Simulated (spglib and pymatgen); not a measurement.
```cif
data_Hg4
_chemical_formula_sum 'Hg4'
_space_group_name_H-M_alt 'P63/mmc'
_space_group_IT_number 194
_space_group_name_Hall '-P 6c 2c'
_cell_length_a 3.44194
_cell_length_b 3.44194
_cell_length_c 11.06233
_cell_angle_alpha 90.000
_cell_angle_beta 90.000
_cell_angle_gamma 120.000
loop_
_atom_site_label
_atom_site_type_symbol
_atom_site_symmetry_multiplicity
_atom_site_Wyckoff_symbol
_atom_site_fract_x
_atom_site_fract_y
_atom_site_fract_z
_atom_site_occupancy
Hg1 Hg 2 a 0.00000 0.00000 0.00000 1
Hg2 Hg 2 c 0.33333 0.66667 0.25000 1
```

Q: How many optical modes are there at Γ, of which symmetry, and which show in IR and Raman spectra?

A: Point group 6/mmm, 4 atoms in the primitive cell, 12 modes. Γ = B1g + E2g + 2A2u + B2u + 2E1u + E2u. Acoustic: A2u + E1u. IR active: A2u + E1u. Raman active: E2g. Silent: B1g + B2u + E2u. (Labels as in phonopy's character tables, standard setting.)

The structure is the DFT-relaxed one (GGA, GGA+U or r2SCAN) of Materials Project entry mp-1184709. (spglib and pymatgen; tolerance 0.01 Å.)
